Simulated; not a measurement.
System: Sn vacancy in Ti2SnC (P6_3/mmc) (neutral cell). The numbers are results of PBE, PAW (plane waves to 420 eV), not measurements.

Cell of 72 host sites held at the relaxed PBE lattice; a 2×2×1 k-point mesh through Γ; Fermi-Dirac width 0.10 eV, spin-restricted; finite-size errors left in. No zero-point or tunnelling terms. Forms of the defect that were not tried may lie lower.

Barriers: single points on a 3×3×2 k-point mesh shifted by half a step along c at the bands' geometries.

Relaxed starting cell (atoms counted from 1):

```xyz
71
Lattice="9.5266 0.0000 0.0000 -4.7633 8.2503 0.0000 0.0000 0.0000 13.8041" Properties=species:S:1:pos:R:3 pbc="T T T"
Ti    -0.0022     1.8307     1.1205
Ti    -1.5980     4.5840     1.1206
Ti    -3.1788     7.3228     1.1198
Ti     3.1796     1.8364     1.1195
Ti     1.5933     4.5836     1.1206
Ti    -0.0028     7.3311     1.1010
Ti     6.3420     1.8361     1.1197
Ti     4.7608     4.5805     1.1027
Ti     3.1743     7.3229     1.1199
Ti     1.5907     0.9107    12.7333
Ti    -0.0028     3.6709    12.7340
Ti    -1.5974     6.4099    12.6897
Ti     4.7608     0.9222    12.6896
Ti     3.1629     3.6584    12.6994
Ti     1.5923     6.4097    12.6900
Ti     7.9307     0.9109    12.7337
Ti     6.3590     3.6585    12.6995
Ti     4.7609     6.4260    12.6991
Ti     1.5905     0.9119     7.9812
Ti    -0.0020     3.6710     7.9811
Ti    -1.5969     6.4107     8.0248
Ti     4.7611     0.9232     8.0255
Ti     3.1631     3.6589     8.0155
Ti     1.5932     6.4107     8.0250
Ti     7.9322     0.9121     7.9816
Ti     6.3593     3.6588     8.0155
Ti     4.7610     6.4264     8.0158
Ti    -0.0022     1.8314     5.7899
Ti    -1.5978     4.5840     5.7908
Ti    -3.1794     7.3231     5.7913
Ti     3.1801     1.8359     5.7913
Ti     1.5932     4.5846     5.7905
Ti    -0.0017     7.3322     5.8100
Ti     6.3420     1.8361     5.7912
Ti     4.7614     4.5816     5.8083
Ti     3.1747     7.3233     5.7911
Sn    -1.5208     4.4620    10.3575
Sn    -3.2462     7.4503    10.3573
Sn     3.0363     1.8303    10.3573
Sn     1.5163     4.4624    10.3578
Sn    -0.0027     7.3305    10.3575
Sn     6.4858     1.8302    10.3575
Sn     4.7613     4.5813    10.3574
Sn     3.2409     7.4499    10.3578
Sn     1.5843     0.9147     3.4554
Sn    -0.0022     3.6619     3.4553
Sn    -1.5905     6.4139     3.4558
Sn     4.7605     0.9154     3.4553
Sn     3.1798     3.6678     3.4563
Sn     1.5860     6.4141     3.4551
Sn     7.9382     0.9148     3.4551
Sn     6.3417     3.6677     3.4561
Sn     4.7607     6.4066     3.4554
C     -0.0024    -0.0052     0.0168
C     -1.5923     2.7488     0.0174
C     -3.1767     5.4984    -0.0034
C      3.1667     0.0012    -0.0055
C      1.5874     2.7487     0.0166
C     -0.0025     5.4901    -0.0047
C      6.3548     0.0009    -0.0053
C      4.7610     2.7457    -0.0037
C      3.1719     5.4984    -0.0032
C     -0.0021    -0.0048     6.8939
C     -1.5922     2.7494     6.8933
C     -3.1761     5.4989     6.9142
C      3.1667     0.0017     6.9165
C      1.5876     2.7498     6.8936
C     -0.0021     5.4910     6.9154
C      6.3556     0.0019     6.9167
C      4.7611     2.7464     6.9146
C      3.1718     5.4988     6.9142
```

End state 1 differs by these moves (Å; atoms that move under 0.08 Å are left out):

```csv
atom,element,Δx,Δy,Δz
37,Sn,-0.07,0.12,0.00
38,Sn,-0.07,-0.12,0.00
39,Sn,0.14,0.00,0.00
40,Sn,0.14,0.24,0.00
41,Sn,0.14,0.00,0.00
42,Sn,-0.07,-0.12,0.00
43,Sn,-0.07,0.12,0.00
44,Sn,1.45,2.51,0.00
```

### Question
Give the forward and backward barriers to end state 1 at the level PBE, PAW.

### Answer
forward 0.77 eV, backward 0.77 eV; at the saddle point atom 44 has neighbours Sn at 2.81, Sn at 2.99; 2 Ti at 2.72, 4 Ti at 3.22 Å. The saddle point's order was not checked, and it lies on a symmetry element of the cell, where a band can be held.
